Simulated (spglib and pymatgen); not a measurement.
# NdCuNi4: a form to analyse

```
NdCuNi4
1.0
    2.43533    -4.31519     0.00000
    2.43533     4.31519     0.00000
    0.00000     0.00000     3.95465
Nd Cu Ni
1 1 4
Direct
  0.50000   0.50000   0.00000
  0.00000   0.00000   0.50000
  0.17615   0.82385   0.00000
  0.82385   0.17615   0.00000
  0.00000   0.50000   0.50000
  0.50000   0.00000   0.50000
```

Give the reciprocal lattice vectors (with 2π) and the volume of the Brillouin zone.

rows in 1/Å:
```
 1.2900  -0.7280   0.0000
 1.2900   0.7280   0.0000
 0.0000   0.0000   1.5888
```

Zone volume 2.984 Å⁻³.

How many irreducible k-points remain of a Γ-centred 6×6×6 mesh, with time reversal?

52 of 216.

Structure: Materials Project mp-1220204, relaxed with DFT. (spglib and pymatgen; tolerance 0.01 Å.)
